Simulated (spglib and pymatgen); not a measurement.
# NaPrS2 in R-3m

Space group R-3m, hexagonal axes (No. 166); a = 4.1560 Å, b = 4.1560 Å, c = 19.9792 Å, α = 90.00°, β = 90.00°, γ = 120.00°

| atom | site | symmetry | x | y | z |
|---|---|---|---|---|---|
| Na | 3a | -3m | 0.0000 | 0.0000 | 0.0000 |
| Pr | 3b | -3m | 0.0000 | 0.0000 | 0.5000 |
| S | 6c | 3m | 0.0000 | 0.0000 | 0.2455 |

Decompose the zone-centre vibrations into irreducible representations and say which are IR or Raman active.

Point group -3m, 4 atoms in the primitive cell, 12 modes. Γ = A1g + Eg + 3A2u + 3Eu. Acoustic: A2u + Eu. IR active: 2A2u + 2Eu. Raman active: A1g + Eg. Silent: none. (Labels as in phonopy's character tables, standard setting.)

Coordinates from mp-1220912 of the Materials Project (computed, not measured). (spglib and pymatgen; tolerance 0.01 Å.)
